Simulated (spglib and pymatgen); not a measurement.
# Ho3Tm: one structure

The cell below is in an arbitrary setting: basis, origin, orientation and order of atoms are not standard.

```yaml
crystal:
  lattice:
    - [-1.51554, -8.21701, 3.55709]
    - [-7.52000, -4.90410, 1.36686]
    - [-5.09998, -3.71396, -3.46739]
  atoms:
    - { symbol: Ho, position: [0.43495, 0.51307, 0.81401] }
    - { symbol: Ho, position: [0.26809, 0.17994, 0.48087] }
    - { symbol: Ho, position: [0.93555, 0.01248, 0.31460] }
    - { symbol: Ho, position: [0.76868, 0.67934, 0.98147] }
    - { symbol: Ho, position: [0.43495, 0.51307, 0.31460] }
    - { symbol: Ho, position: [0.76868, 0.67934, 0.48087] }
    - { symbol: Tm, position: [0.93515, 0.01288, 0.81440] }
    - { symbol: Tm, position: [0.26848, 0.17954, 0.98107] }
```

### Question
Find the space group, the conventional cell and the occupied Wyckoff positions.

### Answer
Hexagonal, point group 6/mmm, Pearson symbol hP8; the primitive cell holds 8 atoms. Sites, in one of the equivalent choices of origin:

Space group P6₃/mmc (No. 194); a = b = 7.1990 Å, c = 5.5356 Å, α = β = 90.00°, γ = 120.00°

```
atom  site  symmetry       x       y       z
----  ----  --------  ------  ------  ------
Ho      6h       mm2  0.1669  0.3337  0.2500
Tm      2d      -6m2  0.6667  0.3333  0.2500
```

Coordinates from mp-982619 of the Materials Project (computed, not measured). (spglib and pymatgen; tolerance 0.01 Å.)
